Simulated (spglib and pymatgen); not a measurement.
Space group P-62m (No. 189); a = 8.0062 Å, b = 8.0062 Å, c = 3.9914 Å, α = 90.00°, β = 90.00°, γ = 120.00°

```tsv
atom	site	symmetry	x	y	z
La	3g	m2m	0.4063	0.4063	0.5000
Tl	3f	m2m	0.0000	0.2591	0.0000
Pd	2c	-6..	0.3333	0.6667	0.0000
Pd	1b	-62m	0.0000	0.0000	0.5000
```

Question: Describe the stacking of atomic layers parallel to (001) and the surface mesh of an ideal cut.

Answer: Surface mesh 8.006 Å × 8.006 Å, angle 120.0°, area 55.51 Å². The stacking repeats (up to a lateral shift) every 3.991 Å. Layers (atoms within 0.1 Å grouped), per mesh:

| layer | height (Å) | atoms | gap to next (Å) |
|---|---|---|---|
| 1 | 0.00 | La3 Pd | 2.00 |
| 2 | 2.00 | Pd2 Tl3 | 2.00 |

The structure is the DFT-relaxed one (GGA, GGA+U or r2SCAN) of Materials Project entry mp-30754. (spglib and pymatgen; tolerance 0.01 Å.)
